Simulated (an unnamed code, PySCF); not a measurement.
Potential energy curve for NaH, singlet. Each curve is given relative to its own lowest point near equilibrium.

| R / Å | A | B | C | D |
|---|---|---|---|---|
| 1.41 | 109.5 | 110.5 | 96.5 | 93.7 |
| 1.51 | 62.5 | 62.9 | 54.1 | 51.5 |
| 1.62 | 29.5 | 29.4 | 24.5 | 22.5 |
| 1.68 | 17.7 | 17.5 | 14.1 | 12.5 |
| 1.74 | 9.4 | 9.1 | 7.0 | 5.8 |
| 1.81 | 3.4 | 3.1 | 2.1 | 1.4 |
| 1.89 | 0.3 | 0.1 | 0.0 | 0.0 |
| 1.94 | 0.0 | 0.0 | 0.3 | 0.7 |
| 1.99 | 0.8 | 1.0 | 1.5 | 2.4 |
| 2.08 | 4.3 | 5.1 | 5.9 | 7.5 |
| 2.23 | 14.6 | 16.7 | 17.2 | 20.2 |
| 2.37 | 27.2 | 30.5 | 30.7 | 35.0 |
| 2.57 | 47.7 | 47.4 | 52.2 | 58.4 |
| 2.86 | 78.4 | 64.0 | 84.3 | 93.3 |
| 3.12 | 104.1 | 73.2 | 110.0 | 122.9 |
| 3.47 | 133.4 | 80.2 | 136.5 | 158.8 |
| 3.79 | 153.6 | 83.5 | 153.9 | 187.1 |
| 4.13 | 168.0 | 85.4 | 167.0 | 212.4 |
| 4.65 | 179.3 | 86.7 | 179.8 | 242.9 |
| 5.13 | 183.3 | 87.1 | 186.6 | 263.8 |
| 5.63 | 184.9 | 87.3 | 190.7 | 279.9 |
| 6.62 | 185.7 | 87.3 | 193.9 | 299.6 |
| 7.55 | 185.8 | 87.4 | 194.2 | 309.0 |

Energies in kJ/mol.

Problem. Which curve belongs to which method? The methods are CCSD on RHF/aug-cc-pVTZ, frozen core (unnamed code); restricted B3LYP/6-31G*, spherical d (PySCF 2.14.0); UHF/aug-cc-pVTZ (unnamed code); unrestricted BP86/6-31G*, spherical d (PySCF).

Solution. A is RCCSD; B is UHF; C is UKS-BP86/6-31G*; D is RKS-B3LYP/6-31G*.

With two correlated electrons CCSD is exact in the basis where it finds the lowest root (RCCSD). The restricted form behind RKS-B3LYP/6-31G* keeps the bonding electrons paired and can't separate into open-shell fragments. The unrestricted determinant behind UKS-BP86/6-31G* is spin-contaminated at 3.12 to 7.55 Å (<S²> up to 1.0, against 0.00 for a pure singlet). The unrestricted determinant behind UHF is spin-contaminated at 2.37 to 7.55 Å (<S²> up to 1.0, against 0.00 for a pure singlet).
